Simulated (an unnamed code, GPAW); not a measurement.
# Ballistic transport through a Fe chain with two Ti atoms in line, from relaxation to T(E)

Wanted: T(E) of a Fe chain with two Ti atoms in line at a relaxed geometry in two programs, beside the unrelaxed structure.

Main program and level: GPAW 26.7.0 and the unnamed code; unnamed-code plane waves; relaxation of the junction with the lead ends held; PAW set soft_1, in the first sound run; inputs show where later runs differ.

## (1) Set-up

The cell holds 14 atoms: 12 Fe and 2 Ti. Cell: a = 9.000 Å, b = 9.000 Å, c = 31.668 Å, α = 90.0°, β = 90.0°, γ = 90.0°. Regions: left lead, 6 atoms (6 Fe); channel, 2 atoms (2 Ti); right lead, 6 atoms (6 Fe). Vacuum lies along a and b. The structure is stacked along c, and the current runs across the ab planes.

## (2) Relaxation

Transmission follows bond lengths closely, so the atoms between the held lead ends are relaxed first, from a slightly shaken start that lets symmetry break.

File input.yaml:

```yaml
crystal:
  lattice:
    - [9.0, 0.0, 0.0]
    - [0.0, 9.0, 0.0]
    - [0.0, 0.0, 31.6678]
  atoms:
    - { symbol: Fe, position: [0.5, 0.5, 0.0356829335], spin: 3.0 }
    - { symbol: Fe, position: [0.5, 0.5, 0.1070488004], spin: 3.0 }
    - { symbol: Fe, position: [0.5, 0.5, 0.1784146673], spin: 3.0 }
    - { symbol: Fe, position: [0.5, 0.5, 0.2497805342], spin: 3.0 }
    - { symbol: Fe, position: [0.5023183992, 0.4967350861, 0.3196557794], spin: 3.0 }
    - { symbol: Fe, position: [0.4902500981, 0.4988225595, 0.3936941686], spin: 3.0 }
    - { symbol: Ti, position: [0.5001102421, 0.5017061468, 0.4646548591] }
    - { symbol: Ti, position: [0.4970595138, 0.5088409557, 0.5354837643] }
    - { symbol: Fe, position: [0.5012451769, 0.5091319361, 0.6073794968], spin: 3.0 }
    - { symbol: Fe, position: [0.5003809817, 0.4982937349, 0.6791705074], spin: 3.0 }
    - { symbol: Fe, position: [0.5, 0.5, 0.7502194658], spin: 3.0 }
    - { symbol: Fe, position: [0.5, 0.5, 0.8215853327], spin: 3.0 }
    - { symbol: Fe, position: [0.5, 0.5, 0.8929511996], spin: 3.0 }
    - { symbol: Fe, position: [0.5, 0.5, 0.9643170665], spin: 3.0 }
magnetization:
  spin_polarized: true
kpoints:
  mp_grid: { grid: [1, 1, 3] }
hamiltonian:
  xc: pbe
  pseudopotentials: { kind: paw, paw: { folder: soft_1 } }
scf:
  occupations: { method: fermi_dirac, width: 0.1 }
relax:
  f_tol: 0.03
  max_steps: 80
  constraints: [{ sites: [0, 1, 2, 3, 10, 11, 12, 13] }]
```

The run is started by

```sh
> dft run input.yaml --threads 4 --pin off --max-ram 8192MiB --backend cpu --events-out ev --progress --plain --runs-dir out
```

Numbers of over 12 decimals in the logs are rounded to 6 here.

What it wrote:

```text
Engine: dft, aarch64-unknown-linux-gnu
Pseudopotentials: kind: paw
Pseudopotential: Fe, paw, valence charge 16, recommended cutoff 420 eV (normal), soft_1/Fe.paw
Pseudopotential: Ti, paw, valence charge 12, recommended cutoff 420 eV (normal), soft_1/Ti.paw
Functional definition: PBE
  parameter kappa = 0.804
  parameter beta = 0.066725
  exchange = pbe_x(kappa = kappa, mu = beta*pi^2/3)
  correlation = pbe_c(beta = beta)
Crystal: 14 atoms, lattice volume = 2565.092 Å³
Basis set: ecut = 420 eV, 50093 PW (Γ), exchange–correlation on 128×128×432 points (8 copies of the dense FFT grid, shifted against one another)
Bands: 152, of which v1, the nominal top of the filled ones, is band 108 counted from 1 (107 counted from 0)
Symmetry: 1 space group operations
Space group: P1 (ITA 1), of the structure as read, at distance tolerance 1.4e-4 Å
Magnetic group: BNS 1.1 (UNI 1), of the structure as read, at distance tolerance 1.4e-4 Å
k-points: 2 of 3 (time reversal used)
Non-local potential: Fe, projectors of the file, l = 0: 3, l = 1: 2, l = 2: 3, l = 3: 1
Non-local potential: Ti, projectors of the file, l = 0: 3, l = 1: 2, l = 2: 3, l = 3: 1
PAW form: soft (Blöchl's): semilocal exchange-correlation on the pseudo side does not see the compensation charge
PAW one-centre angular grid: Fe, 590 points (default); XC on 64 Gauss nodes
PAW one-centre angular grid: Ti, 590 points (default); XC on 64 Gauss nodes
Initial density: superposition of atomic densities (neutral atoms: chi_scale 0, normalization atom)
Starting moments: Σ|m| = 36 μB on 12 of 14 sites
Initial wavefunctions: pseudopotential atomic-orbital guess
Functional: x = pbe(κ = 0.804, μ = 0.219515), c = pbe(β = 0.066725)
SCF iter   1: F=—  HF=-58712.118415 eV  |F-HF|=—  |Δ(HF+E_count)|=         —  Δρ=2.33e-2 (↑2.33e-2 ↓1.93e-2)  dr2=5.41e1  dr2_m=5.38e0  M=40.663 μB ∫|m|=41.876 μB  β_m=0.30  ethr=3.10e-3  ⟨swp⟩=10.0  Hψ=2640  notcnv=0  defer=1
Mixer restart at iter 1: flushing history
preconditioner: auto → LDOS  [metal: Δε(μ)=0.049 eV  Ē_g=3.233 eV  σ=0.100 eV  W_gap=0.12  n_scr=262 (ndim 8)  ℏωp=7.5 eV  f_vac=0.733  D(μ)=43.32/eV (n_scr^D=244)]
spin=Collinear: LDOS preconditioning applied to the charge; magnetization (m = ρ↑ − ρ↓) channel mixes plain (no charge-response kernel on spin).
SCF iter   2: F=—  HF=-58714.780093 eV  |F-HF|=—  |Δ(HF+E_count)|=    2.66e0  Δρ=1.51e-2 (↑1.22e-2 ↓1.51e-2)  dr2=2.99e1  dr2_m=2.55e0  M=40.661 μB ∫|m|=42.067 μB  β_m=0.49  ethr=3.10e-3  ⟨swp⟩=3.0  Hψ=1171  notcnv=0  defer=15
SCF iter   3: F=—  HF=-58719.149521 eV  |F-HF|=—  |Δ(HF+E_count)|=    4.37e0  Δρ=7.17e-3 (↑3.05e-3 ↓7.17e-3)  dr2=6.16e0  dr2_m=2.62e-1  M=38.892 μB ∫|m|=41.931 μB  β_m=0.58  ethr=3.10e-3  ⟨swp⟩=3.0  Hψ=1056  notcnv=0  defer=15
SCF iter   4: F=—  HF=-58719.707350 eV  |F-HF|=—  |Δ(HF+E_count)|=   5.58e-1  Δρ=3.41e-3 (↑3.41e-3 ↓2.92e-3)  dr2=2.55e0  dr2_m=6.09e-2  M=38.083 μB ∫|m|=41.698 μB  β_m=0.59  ethr=2.85e-3  ⟨swp⟩=3.8  Hψ=833  notcnv=0  defer=4
SCF iter   5: F=—  HF=-58719.715643 eV  |F-HF|=—  |Δ(HF+E_count)|=   8.29e-3  Δρ=1.90e-3 (↑1.90e-3 ↓1.06e-3)  dr2=3.99e-1  dr2_m=3.36e-2  M=37.558 μB ∫|m|=41.293 μB  β_m=0.72  ethr=1.18e-3  ⟨swp⟩=2.0  Hψ=704  notcnv=0  defer=4
SCF iter   6: F=—  HF=-58719.781475 eV  |F-HF|=—  |Δ(HF+E_count)|=   6.58e-2  Δρ=1.50e-3 (↑6.92e-4 ↓1.50e-3)  dr2=1.26e-1  dr2_m=2.49e-2  M=37.496 μB ∫|m|=40.758 μB  β_m=0.86  ethr=1.85e-4  ⟨swp⟩=2.2  Hψ=796  notcnv=0  defer=4
SCF iter   7: F=—  HF=-58719.789508 eV  |F-HF|=—  |Δ(HF+E_count)|=         —  Δρ=6.47e-4 (↑5.11e-4 ↓6.47e-4)  dr2=1.07e-2  dr2_m=5.43e-3  M=37.637 μB ∫|m|=40.746 μB  β_m=0.86  ethr=5.85e-5  ⟨swp⟩=2.0  Hψ=716  notcnv=0  defer=4
SCF iter   8: F=—  HF=-58719.790012 eV  |F-HF|=—  |Δ(HF+E_count)|=   5.04e-4  Δρ=2.50e-4 (↑2.27e-4 ↓2.50e-4)  dr2=6.69e-3  dr2_m=3.05e-4  M=37.701 μB ∫|m|=40.744 μB  β_m=0.81  ethr=4.94e-6  ⟨swp⟩=2.0  Hψ=1111  notcnv=0  defer=4
SCF iter   9: F=—  HF=-58719.790172 eV  |F-HF|=—  |Δ(HF+E_count)|=   1.59e-4  Δρ=1.74e-4 (↑1.60e-4 ↓1.74e-4)  dr2=2.95e-3  dr2_m=1.99e-4  M=37.722 μB ∫|m|=40.736 μB  β_m=0.71  ethr=3.10e-6  ⟨swp⟩=2.0  Hψ=934  notcnv=0  defer=4
SCF iter  10: F=—  HF=-58719.790291 eV  |F-HF|=—  |Δ(HF+E_count)|=   1.19e-4  Δρ=9.89e-5 (↑7.73e-5 ↓9.89e-5)  dr2=1.49e-3  dr2_m=8.94e-5  M=37.739 μB ∫|m|=40.731 μB  β_m=0.86  ethr=1.37e-6  ⟨swp⟩=2.0  Hψ=785  notcnv=0  defer=4
SCF iter  11: F=—  HF=-58719.790964 eV  |F-HF|=—  |Δ(HF+E_count)|=   6.73e-4  Δρ=1.13e-4 (↑5.22e-5 ↓1.13e-4)  dr2=3.56e-4  dr2_m=7.63e-5  M=37.767 μB ∫|m|=40.722 μB  β_m=0.88  ethr=6.89e-7  ⟨swp⟩=2.0  Hψ=809  notcnv=0  defer=4
SCF iter  12: F=—  HF=-58719.791502 eV  |F-HF|=—  |Δ(HF+E_count)|=   5.38e-4  Δρ=1.20e-4 (↑3.99e-5 ↓1.20e-4)  dr2=4.18e-4  dr2_m=9.13e-5  M=37.793 μB ∫|m|=40.718 μB  β_m=0.94  ethr=1.65e-7  ⟨swp⟩=2.0  Hψ=1073  notcnv=0  defer=4
SCF iter  13: F=—  HF=-58719.792025 eV  |F-HF|=—  |Δ(HF+E_count)|=   5.23e-4  Δρ=1.31e-4 (↑3.24e-5 ↓1.31e-4)  dr2=3.30e-4  dr2_m=1.03e-4  M=37.792 μB ∫|m|=40.722 μB  β_m=0.43  ethr=1.65e-7  ⟨swp⟩=2.8  Hψ=983  notcnv=0  defer=3
SCF iter  14: F=-58719.792809 eV  HF=-58719.792786 eV  |F-HF|=2.31e-5  |Δ(HF+E_count)|=   7.61e-4  Δρ=1.49e-4 (↑4.05e-5 ↓1.49e-4)  dr2=2.84e-4  dr2_m=1.35e-4  M=37.791 μB ∫|m|=40.725 μB  β_m=0.49  ethr=1.53e-7  ⟨swp⟩=2.0  Hψ=1026  notcnv=0  defer=3
SCF iter  15: F=-58719.794254 eV  HF=-58719.794112 eV  |F-HF|=1.42e-4  |Δ(HF+E_count)|=   1.33e-3  Δρ=1.61e-4 (↑3.16e-5 ↓1.61e-4)  dr2=2.40e-4  dr2_m=1.64e-4  M=37.791 μB ∫|m|=40.726 μB  β_m=0.70  ethr=1.31e-7  ⟨swp⟩=2.0  Hψ=1126  notcnv=0  defer=3
SCF iter  16: F=-58719.796780 eV  HF=-58719.796768 eV  |F-HF|=1.13e-5  |Δ(HF+E_count)|=   2.66e-3  Δρ=1.49e-4 (↑3.02e-5 ↓1.49e-4)  dr2=3.21e-4  dr2_m=1.37e-4  M=37.786 μB ∫|m|=40.720 μB  β_m=0.99  ethr=1.11e-7  ⟨swp⟩=2.5  Hψ=1133  notcnv=0  defer=3
SCF iter  17: F=-58719.796782 eV  HF=-58719.796644 eV  |F-HF|=1.38e-4  |Δ(HF+E_count)|=   1.24e-4  Δρ=1.41e-4 (↑2.65e-5 ↓1.41e-4)  dr2=1.38e-4  dr2_m=1.18e-4  M=37.779 μB ∫|m|=40.719 μB  β_m=0.61  ethr=1.11e-7  ⟨swp⟩=2.5  Hψ=1064  notcnv=0  defer=3
SCF iter  18: F=-58719.798319 eV  HF=-58719.798287 eV  |F-HF|=3.15e-5  |Δ(HF+E_count)|=   1.64e-3  Δρ=6.92e-5 (↑2.94e-5 ↓6.92e-5)  dr2=4.89e-5  dr2_m=4.06e-5  M=37.766 μB ∫|m|=40.708 μB  β_m=0.88  ethr=6.38e-8  ⟨swp⟩=3.0  Hψ=1159  notcnv=0  defer=3
SCF iter  19: F=-58719.796188 eV  HF=-58719.795385 eV  |F-HF|=8.03e-4  |Δ(HF+E_count)|=   2.90e-3  Δρ=3.50e-4 (↑1.99e-5 ↓3.50e-4)  dr2=9.20e-4  dr2_m=7.35e-4  M=37.757 μB ∫|m|=40.687 μB  β_m=1.00  ethr=2.27e-8  ⟨swp⟩=3.5  Hψ=1604  notcnv=0  defer=3  recentre
[...]
relax step  25: F+E_penalty+E_count = -58723.89291412 eV  Δ(F+E_penalty+E_count) = -4.034e-4 eV  max|allowed force component| = 5.157e-2 eV/Å  Δτ_max = 0.0954 Å  (18 SCF iters, dr2 threshold 2.76e-6 eV, accepted)
relax step  26: F+E_penalty+E_count = -58723.89435298 eV  Δ(F+E_penalty+E_count) = -1.439e-3 eV  max|allowed force component| = 2.071e-2 eV/Å  Δτ_max = 0.0637 Å  (13 SCF iters, dr2 threshold 2.56e-6 eV, accepted)
relax step  27: F+E_penalty+E_count = -58723.89435496 eV  Δ(F+E_penalty+E_count) = -1.979e-6 eV  max|allowed force component| = 2.235e-2 eV/Å  Δτ_max = 0.0000 Å  (6 SCF iters, accepted)
relax step  28: F+E_penalty+E_count = -58723.89468448 eV  Δ(F+E_penalty+E_count) = -3.295e-4 eV  max|allowed force component| = 3.087e-2 eV/Å  Δτ_max = 0.0543 Å  (20 SCF iters, accepted)
relax step  29: F+E_penalty+E_count = -58723.89483318 eV  Δ(F+E_penalty+E_count) = -1.487e-4 eV  max|allowed force component| = 4.090e-2 eV/Å  Δτ_max = 0.0368 Å  (10 SCF iters, dr2 threshold 9.53e-7 eV, accepted)
relax step  30: F+E_penalty+E_count = -58723.89493414 eV  Δ(F+E_penalty+E_count) = -1.010e-4 eV  max|allowed force component| = 3.450e-2 eV/Å  Δτ_max = 0.0226 Å  (11 SCF iters, dr2 threshold 1.67e-6 eV, accepted)
SCF iter   1: F=—  HF=-58723.889947 eV  |F-HF|=—  |Δ(HF+E_count)|=         —  Δρ=6.66e-4 (↑6.13e-4 ↓6.66e-4)  dr2=2.85e-3  dr2_m=8.97e-3  M=32.779 μB ∫|m|=33.520 μB  β_m=0.65  ethr=1.89e-5  ⟨swp⟩=5.0  Hψ=1623  notcnv=0  defer=9
preconditioner: auto → LDOS  [metal: Δε(μ)=0.057 eV  Ē_g=3.753 eV  σ=0.100 eV  W_gap=0.14  n_scr=84 (ndim 8)  ℏωp=7.5 eV  f_vac=0.759  D(μ)=23.31/eV (n_scr^D=92)]
spin=Collinear: LDOS preconditioning applied to the charge; magnetization (m = ρ↑ − ρ↓) channel mixes plain (no charge-response kernel on spin).
SCF iter   2: F=—  HF=-58723.894512 eV  |F-HF|=—  |Δ(HF+E_count)|=   4.56e-3  Δρ=2.48e-4 (↑2.48e-4 ↓2.37e-4)  dr2=1.02e-3  dr2_m=1.17e-3  M=32.781 μB ∫|m|=33.523 μB  β_m=0.56  ethr=1.32e-6  ⟨swp⟩=2.0  Hψ=1120  notcnv=0  defer=9
SCF iter   3: F=—  HF=-58723.894927 eV  |F-HF|=—  |Δ(HF+E_count)|=   4.15e-4  Δρ=1.32e-4 (↑1.26e-4 ↓1.32e-4)  dr2=5.07e-4  dr2_m=2.53e-4  M=32.781 μB ∫|m|=33.524 μB  β_m=0.56  ethr=4.72e-7  ⟨swp⟩=2.0  Hψ=1019  notcnv=0  defer=9
SCF iter   4: F=—  HF=-58723.895061 eV  |F-HF|=—  |Δ(HF+E_count)|=   1.34e-4  Δρ=4.07e-5 (↑4.07e-5 ↓3.87e-5)  dr2=1.09e-4  dr2_m=5.84e-6  M=32.781 μB ∫|m|=33.526 μB  β_m=0.47  ethr=2.35e-7  ⟨swp⟩=2.0  Hψ=1019  notcnv=0  defer=9
SCF iter   5: F=—  HF=-58723.895051 eV  |F-HF|=—  |Δ(HF+E_count)|=   9.17e-6  Δρ=1.04e-5 (↑8.95e-6 ↓1.04e-5)  dr2=1.53e-6  dr2_m=1.64e-6  M=32.781 μB ∫|m|=33.526 μB  β_m=0.68  ethr=5.07e-8  ⟨swp⟩=2.0  Hψ=989  notcnv=0  defer=9
SCF iter   6: F=—  HF=-58723.895058 eV  |F-HF|=—  |Δ(HF+E_count)|=   6.14e-6  Δρ=5.36e-6 (↑3.91e-6 ↓5.36e-6)  dr2=4.56e-7  dr2_m=3.71e-7  M=32.781 μB ∫|m|=33.527 μB  β_m=0.82  ethr=7.10e-10  ⟨swp⟩=2.8  Hψ=1181  notcnv=0  defer=9
SCF iter   7: F=—  HF=-58723.895059 eV  |F-HF|=—  |Δ(HF+E_count)|=   1.33e-6  Δρ=3.38e-6 (↑1.53e-6 ↓3.38e-6)  dr2=2.55e-7  dr2_m=8.75e-8  M=32.782 μB ∫|m|=33.528 μB  β_m=0.91  ethr=2.11e-10  ⟨swp⟩=2.8  Hψ=1153  notcnv=0  defer=9
SCF iter   8: F=—  HF=-58723.895059 eV  |F-HF|=—  |Δ(HF+E_count)|=   2.12e-7  Δρ=2.72e-6 (↑1.62e-6 ↓2.72e-6)  dr2=2.41e-7  dr2_m=4.43e-8  M=32.782 μB ∫|m|=33.528 μB  β_m=0.95  ethr=1.18e-10  ⟨swp⟩=2.2  Hψ=1070  notcnv=0  defer=9
SCF iter   9: F=—  HF=-58723.895059 eV  |F-HF|=—  |Δ(HF+E_count)|=   1.61e-7  Δρ=2.58e-6 (↑2.25e-6 ↓2.58e-6)  dr2=3.26e-7  dr2_m=2.74e-8  M=32.782 μB ∫|m|=33.528 μB  β_m=0.85  ethr=1.11e-10  ⟨swp⟩=2.5  Hψ=1036  notcnv=0  defer=9
SCF iter  10: F=—  HF=-58723.895059 eV  |F-HF|=—  |Δ(HF+E_count)|=   9.27e-8  Δρ=1.86e-6 (↑1.08e-6 ↓1.86e-6)  dr2=1.17e-7  dr2_m=1.77e-8  M=32.782 μB ∫|m|=33.528 μB  β_m=0.79  ethr=1.11e-10  ⟨swp⟩=2.2  Hψ=1031  notcnv=0  defer=9
SCF iter  11: F=—  HF=-58723.895059 eV  |F-HF|=—  |Δ(HF+E_count)|=   7.35e-8  Δρ=1.46e-6 (↑4.80e-7 ↓1.46e-6)  dr2=2.43e-8  dr2_m=1.43e-8  M=32.782 μB ∫|m|=33.528 μB  β_m=0.90  ethr=5.42e-11  ⟨swp⟩=2.0  Hψ=1090  notcnv=0  defer=9
SCF iter  12: F=-58723.895060 eV  HF=-58723.895060 eV  |F-HF|=1.53e-8  |Δ(HF+E_count)|=   6.88e-8  Δρ=1.34e-6 (↑4.25e-7 ↓1.34e-6)  dr2=4.01e-8  dr2_m=1.02e-8  M=32.782 μB ∫|m|=33.528 μB  ethr=1.13e-11  ⟨swp⟩=1.5  Hψ=1716  notcnv=0
SCF 31 converged in 12 iterations: F = -58723.895060 eV  dr2 = 4.01e-8
relax step  31: F+E_penalty+E_count = -58723.89505951 eV  Δ(F+E_penalty+E_count) = -1.254e-4 eV  max|allowed force component| = 1.250e-2 eV/Å  Δτ_max = 0.0134 Å  (12 SCF iters, accepted)
SCF converged after 12 iterations
Magnetization: 32.7815 μB (124.3908 up, 91.6092 down)
Absolute magnetization: 33.5302 μB (∫|ρ↑−ρ↓|, with the PAW one-centre terms)
Spin contamination: 0.3572 ħ² per cell (⟨S²⟩ above its minimum at these occupations)
Per-site moments (μB) at R_I (Å): [(2.952683, 0.932250), (2.962115, 0.932250), (2.941143, 0.932250), (2.795445, 0.890131), (2.839446, 0.890131), (-0.038060, 0.672856), (0.023132, 0.672856), (0.00815949, 0.673043), (-0.014116, 0.673043), (2.950583, 0.913999), (2.911874, 0.913999), (2.940799, 0.932250), (2.963573, 0.932250), (2.951301, 0.932250)]
Free energy (F): -58723.895060 eV
Harris-Foulkes:  -58723.895060 eV  (|F-HF|=1.53e-8)
Internal energy: -58723.133562 eV  (E = F + TS)
E sigma→0 (E₀):  -58723.514311 eV
Entropy (-TS):   -0.761497 eV (-54.393 meV/atom)
Fermi energy:    -2.302140 eV
--- Per-component energies (eV) ---
  E_band       = -7250.257266
  E_kinetic    = 4513.850436
  E_local      = -83360.963812  (includes V_loc(G=0)·N_el)
  E_nonlocal   = 3731.546110
  E_hartree    = 37102.924046
  E_xc         = -1501.337526
  E_vxc        = -1915.350329  (∫ρ·V_xc dr)
  E_paw        = -18767.662924  (= ΣΔE_a)
  E_vpaw       = -4425.187315  (= ΣTr[D̂ρ^β])
  E_aug_tail   = -0.012570  (compensation charges beyond the density's cutoff)
  E_ewald      = -441.477323
  E_smearing   = -0.761497  (= −TS)
  E_closure    = 0.000000  (closes the sum)
  Σ components = -58723.895060   (vs F -58723.895060, Δ=0.00e0)
--- Forces (eV/Å), atoms counted from 1 ---
  atom   1  Fe    -0.00369846    -0.00795907     0.14437738
  atom   2  Fe     0.00720670     0.01419926    -0.03023624
  atom   3  Fe    -0.06523756    -0.14269777    -0.20688236
  atom   4  Fe     0.06824150     0.14999506     0.67079123
  atom   5  Fe    -0.00024325     0.00082011    -0.00141085
  atom   6  Fe    -0.00045377    -0.00003573    -0.01241036
  atom   7  Ti     0.00008778     0.00016956     0.01250342
  atom   8  Ti    -0.00007717     0.00059112    -0.00567776
  atom   9  Fe     0.00126315     0.00098033     0.00393338
  atom  10  Fe    -0.00028238    -0.00027697     0.00176514
  atom  11  Fe     0.03103946     0.05356584    -0.71041911
  atom  12  Fe    -0.04215870    -0.07635861     0.23055341
  atom  13  Fe     0.01070215     0.01838758     0.05546472
  atom  14  Fe    -0.00641835    -0.01141275    -0.15216953
  max |Σ_I F_I| component: 1.82e-4 eV/Å
--- Relaxed structure (31 steps of the walk, 31 accepted, 0 SCFs on fresh bases) ---
  F+E_penalty+E_count = -58723.89505951 eV   max|allowed force component| = 1.250e-2 eV/Å
  atoms:
    - { symbol: Fe, position: [0.5, 0.5, 0.035683] }
    - { symbol: Fe, position: [0.5, 0.5, 0.1070488004] }
    - { symbol: Fe, position: [0.5, 0.5, 0.1784146673] }
    - { symbol: Fe, position: [0.5, 0.5, 0.2497805342] }
    - { symbol: Fe, position: [0.440543, 0.372756, 0.305007] }
    - { symbol: Fe, position: [0.458655, 0.413385, 0.386697] }
    - { symbol: Ti, position: [0.460937, 0.419364, 0.438173] }
    - { symbol: Ti, position: [0.465008, 0.430587, 0.547406] }
    - { symbol: Fe, position: [0.466713, 0.435638, 0.598907] }
    - { symbol: Fe, position: [0.471738, 0.447955, 0.682305] }
    - { symbol: Fe, position: [0.5, 0.5, 0.7502194658] }
    - { symbol: Fe, position: [0.5, 0.5, 0.8215853327] }
    - { symbol: Fe, position: [0.5, 0.5, 0.8929511996] }
    - { symbol: Fe, position: [0.5, 0.5, 0.9643170665] }
```

Run time: 71 min. Hardware: 4 threads of Arm Neoverse V1, shared host; peak memory 5.7 GiB.

Step by step (22 of 31):

| step | energy less that of the first step (eV) | largest force component (eV/Å) |
| --- | --- | --- |
| 1 | 0.0000 | 0.4287 |
| 2 | -0.0196 | 0.4022 |
| 4 | -0.7947 | 4.7094 |
| 5 | -1.7820 | 6.0415 |
| 7 | -2.3716 | 3.9110 |
| 8 | -3.0946 | 2.9508 |
| 10 | -3.9719 | 1.4237 |
| 11 | -4.0298 | 0.5989 |
| 12 | -4.0373 | 0.0498 |
| 14 | -4.0440 | 0.0311 |
| 15 | -4.0446 | 0.0227 |
| 17 | -4.0643 | 0.1128 |
| 18 | -4.0753 | 0.0911 |
| 20 | -4.0830 | 0.3336 |
| 21 | -4.0871 | 0.1071 |
| 22 | -4.0925 | 0.0195 |
| 24 | -4.0939 | 0.0525 |
| 25 | -4.0943 | 0.0516 |
| 27 | -4.0957 | 0.0223 |
| 28 | -4.0960 | 0.0309 |
| 30 | -4.0963 | 0.0345 |
| 31 | -4.0964 | 0.0125 |

The atoms that moved most (Å):

| atom | dx | dy | dz | length |
| --- | --- | --- | --- | --- |
| Fe5 | -0.556 | -1.116 | -0.464 | 1.330 |
| Ti7 | -0.353 | -0.741 | -0.839 | 1.173 |
| Ti8 | -0.288 | -0.704 | 0.378 | 0.850 |
| Fe6 | -0.284 | -0.769 | -0.222 | 0.849 |
| Fe9 | -0.311 | -0.661 | -0.268 | 0.779 |
| Fe10 | -0.258 | -0.453 | 0.099 | 0.531 |

Numbers from this step:

| Item | Value |
| --- | --- |
| free energy | -58723.8951 eV |
| smearing term TS | 0.7615 eV |
| magnetization | 32.78 μB |
| absolute magnetization | 33.53 μB |
| symmetry operations | 1 |

Site moment by atom:

| atom | site moment (μB) |
| --- | --- |
| Fe1 | 2.95 |
| Fe2 | 2.96 |
| Fe3 | 2.94 |
| Fe4 | 2.80 |
| Fe5 | 2.84 |
| Fe6 | -0.04 |
| Ti7 | 0.02 |
| Ti8 | 0.01 |
| Fe9 | -0.01 |
| Fe10 | 2.95 |
| Fe11 | 2.91 |
| Fe12 | 2.94 |
| Fe13 | 2.96 |
| Fe14 | 2.95 |

The relaxation lowered the energy of the cell by 4.10 eV.

(Part 1 of 4 ends here.)

[Logs are printed without paths, hosts, clocks, repeated set-up lines and the standing remarks that a program may print on its own settings, such as how far it seeks lower states.]

[Hosts, paths, dates, database ids (printed as entryN), source tags and the programs' standing remarks are cut or masked in the printed files.]
